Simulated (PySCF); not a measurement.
Gas-phase reaction: 2 SiHCl2 + 2 H → SiCl4 + SiH4

Computed with PySCF and rigid-rotor harmonic-oscillator thermochemistry at 1 bar. † marks an energy on the PBE0/def2-TZVP geometry and frequencies. CCSD(T) freezes the core. Open shells (unrestricted): SiHCl2 (multiplicity 2), H (multiplicity 2); the rest are closed-shell singlets. SiHCl2: computed as isolated molecules; such fragments, hydroxides, amides, oligomers or adducts are transient or little studied in the gas. CCSD(T) isn't extrapolated to the basis-set limit.

```tsv
level	ΔH°(298 K), kJ
CCSD(T)/def2-TZVPP†	-765
HF/def2-TZVP†	___
M06-2X/def2-TZVP†	___
PBE0/def2-QZVP†	-719
r2SCAN/def2-TZVP†	-726
ωB97M-V/def2-TZVP†	___
```

Question: What belongs in the gaps?

Answer: 
- HF/def2-TZVP†, ΔH°(298 K), kJ: -591
- M06-2X/def2-TZVP†, ΔH°(298 K), kJ: -738
- ωB97M-V/def2-TZVP†, ΔH°(298 K), kJ: -774
